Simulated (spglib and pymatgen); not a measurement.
## LiEuAs structure problem

```cif
data_As4Eu4Li4
_chemical_formula_sum 'Li4 Eu4 As4'
_space_group_name_H-M_alt 'Pnma'
_space_group_IT_number 62
_space_group_name_Hall '-P 2ac 2n'
_cell_length_a 7.45264
_cell_length_b 4.44939
_cell_length_c 7.94680
_cell_angle_alpha 90.000
_cell_angle_beta 90.000
_cell_angle_gamma 90.000
loop_
_space_group_symop_operation_xyz
  'x, y, z'
  '-x, -y, -z'
  '-x+1/2, -y, z+1/2'
  'x+1/2, y, -z+1/2'
  'x+1/2, -y+1/2, -z+1/2'
  '-x+1/2, y+1/2, z+1/2'
  '-x, y+1/2, -z'
  'x, -y+1/2, z'
loop_
_atom_site_label
_atom_site_type_symbol
_atom_site_symmetry_multiplicity
_atom_site_Wyckoff_symbol
_atom_site_fract_x
_atom_site_fract_y
_atom_site_fract_z
_atom_site_occupancy
Li1 Li 4 c 0.15688 0.25000 0.57162 1
Eu1 Eu 4 c 0.00915 0.25000 0.20381 1
As1 As 4 c 0.22580 0.75000 0.40388 1
```

**Question.** Compute the powder pattern for Ag Kα radiation (λ = 0.560885 Å).

**Answer.** Simulated powder pattern, Ag Kα, λ = 0.560885 Å (kinematic, ideal powder, no thermal factors, no anomalous dispersion; the 30 strongest lines at most, above 1 %, up to 2θ = 30°):

```csv
2θ (°),I/Imax (%),hkl
5.91,6.9,(101)
8.09,17,(002)
8.28,34,(011)
8.63,8.6,(200)
9.18,11,(102)
9.34,20,(111)
11.69,28,(112)
11.84,35,(202)
11.98,100,(211)
12.90,15,(103)
14.16,29,(013)
14.48,24,(020)
17.31,12,(400)
17.81,7.3,(303)
18.31,15,(114)
18.41,6.0,(204)
18.75,20,(222)
19.22,9.3,(411)
19.44,10,(123)
20.79,8.5,(105)
22.07,14,(314)+(501)
22.43,12,(413)
22.65,11,(420)
23.03,6.9,(323)
23.84,15,(231)
24.32,6.7,(512)
25.43,9.2,(125)
25.90,6.9,(116)
27.43,7.1,(611)
28.73,6.1,(316)
```

Structure: Materials Project mp-1095352, relaxed with DFT. By spglib and pymatgen, symprec 0.01 Å.
